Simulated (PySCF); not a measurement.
Gas-phase reaction: 2 HCHO (formaldehyde) + C2H6 ⇌ CH3CHO (ethanal) + CH3OCH3

Method: PySCF energies (xtb for GFN2) plus ideal-gas RRHO corrections (1 bar). Table values come from the NASA 1993 polynomials. † marks an energy on the PBE0/def2-TZVP geometry and frequencies; other levels use their own. MP2 freezes the core. 6-31G* has spherical d functions here. All species are closed-shell singlets. B3LYP is the form with VWN-RPA correlation. MP2 isn't extrapolated to the basis-set limit.

Levels: a) MP2/def2-SVP†; b) B3LYP/6-31G*; c) LDA/def2-TZVP†; d) BLYP/def2-TZVP†; e) GFN2-xTB.

**Question.** Order the levels by the distance of their ΔH°(298 K) from the table for this reaction, closest first.

**Answer.** b (-1 kJ), a (+15 kJ), d (+26 kJ), c (-58 kJ), e (-90 kJ)

The table gives -49 kJ. The order holds for this reaction alone, and for the 1993 entries, some of which have been revised since.
